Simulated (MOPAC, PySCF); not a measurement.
C2H4OS, SMILES `O=CCS` (O–C–C–S torsion -113°, C–C–S–H torsion 63°), neutral singlet in the gas phase. 

Cartesian coordinates (Å):
SMILES: O=CCS
```xyz
8

O     -1.0041    -1.3270    -0.9463
C     -0.7764    -0.6352     0.0134
C     -0.0150     0.6603    -0.0559
S      1.5613     0.4206     0.8284
H     -1.0750    -0.9409     1.0401
H     -0.5355     1.4434     0.5017
H      0.1422     0.9731    -1.0877
H      2.0334    -0.5313     0.0040
```
Charge 0, multiplicity 1.

All levels are single points at this geometry (r2SCAN-D4/def2-TZVP); Pople sets use spherical d functions. Orbital energies aren't observables, and empty levels follow the basis.

| level | HOMO (eV) | LUMO (eV) | gap (eV) | dipole (D) | vertical IE, Delta-SCF (eV) |
|---|---|---|---|---|---|
| PBE-D3(BJ)/def2-TZVP in PySCF | -5.95 | -2.28 | 3.67 | 1.67 | 9.13 |
| r2SCAN-D4/def2-TZVP in PySCF | -6.23 | -2.07 | 4.16 | 1.71 | 9.28 |
| B3LYP/3-21G in PySCF | -6.83 | -0.97 | 5.86 | 0.99 | – |
| B3LYP/6-311+G** in PySCF | -7.18 | -1.56 | 5.62 | 1.79 | – |
| B3LYP/6-31G* in PySCF | -6.90 | -1.05 | 5.85 | 1.39 | 9.39 |
| B3LYP/LANL2DZ in PySCF | -7.08 | -1.44 | 5.63 | 1.61 | – |
| BP86/6-31G* in PySCF | -5.80 | -2.06 | 3.74 | 1.29 | – |
| M06-2X/6-31G* in PySCF | -8.45 | 0.25 | 8.70 | 1.40 | – |
| PBE/6-31G* in PySCF | -5.67 | -1.96 | 3.72 | 1.26 | – |
| SVWN5/6-31G* in PySCF | -5.78 | -2.18 | 3.60 | 1.29 | 9.14 |
| HF/3-21G in PySCF | -10.43 | 3.57 | 14.00 | 1.34 | – |
| HF/6-31G* in PySCF | -10.33 | 3.54 | 13.87 | 1.75 | 8.94 |
| PM7 in MOPAC | -9.39 | -0.87 | 8.52 | 1.36 | – |
